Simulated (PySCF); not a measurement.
Gas-phase reaction: SnH2F2 + SnH2Cl2 + SnH2 → SnF2 + 2 SnH3Cl

Method: PySCF energies plus ideal-gas RRHO corrections (1 bar). † marks an energy on the PBE0/def2-TZVP geometry and frequencies. MP2 freezes the core. All species are closed-shell singlets. Sn: scalar-relativistic def2 core potential, no spin-orbit coupling. SnH2F2, SnH2Cl2, SnH2, SnH3Cl: computed as isolated molecules; such fragments, hydroxides, amides, oligomers or adducts are transient or little studied in the gas. MP2 isn't extrapolated to the basis-set limit.

PBE0/def2-QZVP† gives ΔH°(298 K) = -133 kJ.

What do MP2/def2-SVP†, HF/def2-TZVP†, ωB97M-V/def2-TZVP† give?

MP2/def2-SVP†: -117 kJ; HF/def2-TZVP†: -112 kJ; ωB97M-V/def2-TZVP†: -131 kJ. For scale, ΔH°(298 K) is -133 kJ at this level, -131 kJ at ωB97M-V/def2-TZVP†, and runs from -182 to -112 kJ over the 18 levels computed.
